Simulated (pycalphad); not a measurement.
Effect of Mg content in Al-Mg

Computed with pycalphad from the COST 507 light-alloy database (1999), at 1 atm. The data set is of 1999 and partly superseded. Amounts are mole fractions of atoms. Diffusion is slow at the low end, where real alloys seldom reach equilibrium.

| alloy | liquidus (K) | first solid | solidus (K) | phases at 380 K |
|---|---|---|---|---|
| Al-2.267Mg (wt.%) | 922 | fcc | 897 | fcc 0.97, ALMG_BETA 0.03 |
| Al-9.126Mg (wt.%) | 887 | fcc | 793 | fcc 0.77, ALMG_BETA 0.23 |
| Al-13.76Mg (wt.%) | [?] | fcc | [?] | [?] |
| Al-18.44Mg (wt.%) | 833 | fcc | 724 | fcc 0.50, ALMG_BETA 0.50 |

Question: Some entries are withheld; supply them.

Answer: 
- Al-13.76Mg (wt.%), liquidus (K): 861
- Al-13.76Mg (wt.%), solidus (K): 738
- Al-13.76Mg (wt.%), phases at 380 K: fcc 0.64, ALMG_BETA 0.36

Database names, with the compositions (at.%) that they take in these runs: ALMG_BETA: Al 61 Mg 39.
